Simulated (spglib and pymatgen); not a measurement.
Simulated powder pattern, Co Kα, λ = 1.79026 Å (kinematic, ideal powder, no thermal factors, no anomalous dispersion; the 14 strongest lines at most, above 1 %, up to 2θ = 90°):

```
2θ (°)  I/Imax (%)
------  ----------
31.07           33
31.39           50
39.46           41
41.19           10
41.45          100
43.89           13
47.87           22
48.55           33
50.50           18
54.62           20
58.77           12
63.52          8.4
76.06           16
85.79           14
```

Pick the candidate that matches the pattern.
A) TmAlPt, Pnma (No. 62), a = 6.7968 Å, b = 4.3543 Å, c = 7.6780 Å, α = β = γ = 90.00°
B) Tm2AlNi2, Immm (No. 71), a = 4.1257 Å, b = 5.3078 Å, c = 8.1166 Å, α = β = γ = 90.00°
C) TmGePt, Pnma (No. 62), a = 6.9063 Å, b = 4.3232 Å, c = 7.5240 Å, α = β = γ = 90.00°
D) Tm3AlN, Pm-3m (No. 221), a = b = c = 4.6574 Å, α = β = γ = 90.00°

A, TmAlPt, Pnma (No. 62), a = 6.7968 Å, b = 4.3543 Å, c = 7.6780 Å, α = β = γ = 90.00°

Other candidates: Tm3AlN, DFT-relaxed, Materials Project mp-1018641; TmGePt, DFT-relaxed, Materials Project mp-1102110; Tm2AlNi2, DFT-relaxed, Materials Project mp-1069611.

The structure is the DFT-relaxed one (GGA, GGA+U or r2SCAN) of Materials Project entry mp-1095579. Analysis: spglib and pymatgen, 0.01 Å.
